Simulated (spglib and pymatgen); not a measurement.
An unreduced description of a crystal follows.

```xyz
10
Lattice="11.6485 4.7771 6.0063 -0.6500 3.7319 -7.1071 -7.3261 -4.8369 7.2564" Properties=species:S:1:pos:R:3 pbc="T T T"
Br     3.4342     1.7135     1.8899
Br     8.8821     6.0333     1.3311
Br    -0.6365     1.1496     1.9660
Br     3.1025     3.6182    -1.7373
Br    -0.3183    -0.6777     5.4459
Br     5.2323     3.5116     4.9038
Ce     1.2330     2.3839     0.1143
Cs     5.5507     1.6972     8.4851
Cs     9.2137     4.1157     4.8569
Li    -2.4301    -0.0346     3.7425
```

Task: Determine the space group and list the independent atoms.

Result: Cubic, point group m-3m, Pearson symbol cF40; the primitive cell holds 10 atoms. Sites, in one of the equivalent choices of origin:

Space group Fm-3m (No. 225); a = b = c = 11.390 Å, α = β = γ = 90.00°

```
atom  site  symmetry       x       y       z
----  ----  --------  ------  ------  ------
Cs      8c      -43m  0.2500  0.2500  0.2500
Li      4b      m-3m  0.5000  0.5000  0.5000
Ce      4a      m-3m  0.0000  0.0000  0.0000
Br     24e      4m.m  0.0000  0.0000  0.2552
```

The structure is the DFT-relaxed one (GGA, GGA+U or r2SCAN) of Materials Project entry mp-1111848. Analysis: spglib and pymatgen, 0.01 Å.
